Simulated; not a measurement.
CH4GeS, SMILES `[CH3][Ge][SH]` (lower singlet; C–Ge–S–H torsion 0°) (charge 0, multiplicity 1). This singlet lies 1.65 eV below the relaxed triplet at the level frozen-core CCSD(T)/cc-pVTZ // B3LYP-D3(BJ)/def2-TZVP.

Calculation: r2SCAN/cc-pVTZ // B3LYP-D3(BJ)/def2-TZVP run with an electronic-structure code.

Input for the program:
```yaml
crystal:
  periodic: [false, false, false]
  atoms:
    - { symbol: C, position_ang: [-0.91006, 0.148335, -0.316188] }
    - { symbol: Ge, position_ang: [0.14275, -1.569852, -0.281577] }
    - { symbol: S, position_ang: [2.200355, -0.653144, -0.141982] }
    - { symbol: H, position_ang: [-1.979818, -0.054611, -0.376241] }
    - { symbol: H, position_ang: [-0.708405, 0.72902, 0.587146] }
    - { symbol: H, position_ang: [-0.613587, 0.7487, -1.179769] }
    - { symbol: H, position_ang: [1.868759, 0.651549, -0.139408] }
basis:
  gaussian: { orbitals: cc-pVTZ }
hamiltonian:
  xc: r2scan
```

Output:

```
Functional definition: r2SCAN
1029 factors; their error is unknown
mean field evaluation 1: about -68448.3434 eV, gradient 6.0e1 eV
mean field evaluation 2: about -68433.6838 eV, gradient 8.6e1 eV
mean field evaluation 4: about -68456.3517 eV, gradient 6.4e0 eV
mean field evaluation 8: about -68456.4812 eV, gradient 1.7e-1 eV
mean field evaluation 16: about -68456.4570 eV, gradient 9.8e-5 eV
mean field -68456.45702591 eV, -2515.7283942489 hartree, gradient 2.8e-5 eV, S^2 0.000000; 0 other end points of the search recorded, 0 dependent functions left out
reference -68456.45703569 eV, -2515.7283946086 hartree; 29, 29 occupied and 134, 134 virtual orbitals, 1029 factors
Total energy: -68456.45703569 eV, -2515.7283946086 hartree
```
